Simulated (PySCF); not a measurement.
Gas-phase reaction: 2 B2H6 + C4H8 (isobutene) = 4 BH2 + 4 CH3

Method: PySCF energies (xtb for GFN2) plus ideal-gas RRHO corrections (1 bar). S°(298 K) at PBE0/def2-TZVP differs from the NASA 1993 table for BH2 (+14 J/mol/K); whether the harmonic model or the table's entry is off was not settled. † marks an energy on the PBE0/def2-TZVP geometry and frequencies; other levels use their own. MP2 freezes the core. 6-31G* has spherical d functions here. Open shells (unrestricted): BH2 (multiplicity 2), CH3 (multiplicity 2); the rest are closed-shell singlets. GFN2 has no spin-polarisation term. B3LYP is the form with VWN-RPA correlation. MP2 isn't extrapolated to the basis-set limit; its ΔH°(298 K) is 1794.0 kJ in def2-SVP and 1823.8 kJ in def2-TZVPP. The harmonic model lacks anharmonicity and excited electronic states, which grow with temperature; levels with a mode under 35 cm⁻¹ are left out. Internal rotation in C4H8 (isobutene) is treated as a harmonic vibration of one conformer, which makes the entropy rough.

ΔH° and ΔS° at 298 K: B3LYP/6-31G* 1758 kJ, 805 J/K; BLYP/def2-TZVP† 1693 kJ, 800 J/K; GFN2-xTB 2150 kJ, 791 J/K; HF/6-31G* 1188 kJ, 820 J/K; M06-2X/def2-TZVP† 1809 kJ, 800 J/K; MP2/def2-TZVPP† 1824 kJ, 800 J/K.

With the heat capacities included, give log10 K (1 bar) at 600, 1000, 1400, 1600, 2500 K from B3LYP/6-31G*, BLYP/def2-TZVP†, GFN2-xTB, HF/6-31G*, M06-2X/def2-TZVP†, MP2/def2-TZVPP†.


```
T (K)  B3LYP/6-31G*  BLYP/def2-TZVP†  GFN2-xTB  HF/6-31G*  M06-2X/def2-TZVP†  MP2/def2-TZVPP†
-----  ------------  ---------------  --------  ---------  -----------------  ---------------
600          -110.3           -104.9    -145.2      -59.7             -115.0           -116.3
1000          -48.6            -45.5     -70.0      -17.7              -51.6            -52.4
1400          -22.4            -20.4     -38.1        0.1              -24.7            -25.2
1600          -14.3            -12.6     -28.3        5.6              -16.4            -16.9
2500            5.6              6.5      -3.9       18.9                4.1              3.8
```
